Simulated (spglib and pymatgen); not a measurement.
A powder of Nb₃NiS₆ is hexagonal.

Simulated powder pattern, Cu Kα, λ = 1.54184 Å (kinematic, ideal powder, no thermal factors, no anomalous dispersion; the 18 strongest lines at most, above 1 %, up to 2θ = 90°):

```json
[
 {"2θ (°)": "14.79", "I/Imax (%)": "55"},
 {"2θ (°)": "19.11", "I/Imax (%)": "13"},
 {"2θ (°)": "28.53", "I/Imax (%)": "6.9"},
 {"2θ (°)": "29.84", "I/Imax (%)": "5.4"},
 {"2θ (°)": "30.73", "I/Imax (%)": "42"},
 {"2θ (°)": "31.64", "I/Imax (%)": "17"},
 {"2θ (°)": "34.26", "I/Imax (%)": "51"},
 {"2θ (°)": "38.28", "I/Imax (%)": "13"},
 {"2θ (°)": "43.36", "I/Imax (%)": "100"},
 {"2θ (°)": "54.63", "I/Imax (%)": "36"},
 {"2θ (°)": "55.86", "I/Imax (%)": "9.4"},
 {"2θ (°)": "56.93", "I/Imax (%)": "9.6"},
 {"2θ (°)": "62.00", "I/Imax (%)": "7.8"},
 {"2θ (°)": "66.09", "I/Imax (%)": "7.3"},
 {"2θ (°)": "70.78", "I/Imax (%)": "7.5"},
 {"2θ (°)": "72.19", "I/Imax (%)": "21"},
 {"2θ (°)": "73.71", "I/Imax (%)": "7.0"},
 {"2θ (°)": "87.23", "I/Imax (%)": "19"}
]
```

Question: Assign Miller indices and find the cell.

Answer: Centring P, a = 5.8195 Å, b = 5.8195 Å, c = 11.9753 Å, α = 90.00°, β = 90.00°, γ = 120.00°. Lines: 14.79° (0002), 19.11° (1 0 -1 1), 28.53° (1 0 -1 3), 29.84° (0004), 30.73° (1 1 -2 0), 31.64° (1 1 -2 1), 34.26° (1 1 -2 2), 38.28° (1 1 -2 3), 43.36° (1 1 -2 4), 54.63° (3 0 -3 0), 55.86° (1 1 -2 6), 56.93° (3 0 -3 2), 62.00° (0008), 66.09° (2 2 -4 2), 70.78° (1 1 -2 8), 72.19° (2 2 -4 4), 73.71° (3 0 -3 6), 87.23° (3 0 -3 8). The structure behind the pattern has space group P6₃22 (No. 182); the lines alone need not fix it.

Structure: Materials Project mp-1173526, relaxed with DFT. By spglib and pymatgen, symprec 0.01 Å.
